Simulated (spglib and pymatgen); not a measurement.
**Y₃Ni₇B₂: one structure**

```yaml
crystal:
  lattice:
    - [5.07859, 0.00000, 0.00000]
    - [-2.53930, 4.39819, 0.00000]
    - [0.00000, 0.00000, 14.25663]
  atoms:
    - { symbol: Y, position: [0.33333, 0.66667, 0.96918] }
    - { symbol: Y, position: [0.66667, 0.33333, 0.03082] }
    - { symbol: Y, position: [0.66667, 0.33333, 0.46918] }
    - { symbol: Y, position: [0.33333, 0.66667, 0.53082] }
    - { symbol: Y, position: [0.33333, 0.66667, 0.75000] }
    - { symbol: Y, position: [0.66667, 0.33333, 0.25000] }
    - { symbol: Ni, position: [0.16558, 0.83442, 0.34965] }
    - { symbol: Ni, position: [0.83442, 0.16558, 0.65035] }
    - { symbol: Ni, position: [0.33116, 0.16558, 0.84965] }
    - { symbol: Ni, position: [0.66884, 0.83442, 0.15035] }
    - { symbol: Ni, position: [0.16558, 0.33116, 0.34965] }
    - { symbol: Ni, position: [0.83442, 0.66884, 0.65035] }
    - { symbol: Ni, position: [0.83442, 0.16558, 0.84965] }
    - { symbol: Ni, position: [0.16558, 0.83442, 0.15035] }
    - { symbol: Ni, position: [0.66884, 0.83442, 0.34965] }
    - { symbol: Ni, position: [0.33116, 0.16558, 0.65035] }
    - { symbol: Ni, position: [0.83442, 0.66884, 0.84965] }
    - { symbol: Ni, position: [0.16558, 0.33116, 0.15035] }
    - { symbol: Ni, position: [0.00000, 0.00000, 0.50000] }
    - { symbol: Ni, position: [0.00000, 0.00000, 0.00000] }
    - { symbol: B, position: [0.33333, 0.66667, 0.25000] }
    - { symbol: B, position: [0.66667, 0.33333, 0.75000] }
    - { symbol: B, position: [0.00000, 0.00000, 0.25000] }
    - { symbol: B, position: [0.00000, 0.00000, 0.75000] }
```

Question: Compute the reciprocal basis b1, b2, b3 (a_i·b_j = 2π δ_ij).

Answer: rows in 1/Å:
```
1.2372  0.7143  0.0000
0.0000  1.4286  0.0000
0.0000  0.0000  0.4407
```

Zone volume 0.7789 Å⁻³.

Question: How many irreducible k-points remain of a Γ-centred 12×12×4 mesh, with time reversal?

Answer: 57 of 576.

Question: Give a standard band path and its points in this reciprocal basis.

Answer: Several could match; the one computed here: the path of Hinuma et al. (seekpath, lattice type hP2): Γ–M, M–K, K–Γ, Γ–A, A–L, L–H, H–A, L–M, H–K.

```csv
point,k1,k2,k3
Γ,0.0000,0.0000,0.0000
M,0.5000,0.0000,0.0000
K,0.3333,0.3333,0.0000
A,0.0000,0.0000,0.5000
L,0.5000,0.0000,0.5000
H,0.3333,0.3333,0.5000
```

Coordinates from mp-1192116 of the Materials Project (computed, not measured). By spglib and pymatgen, symprec 0.01 Å.
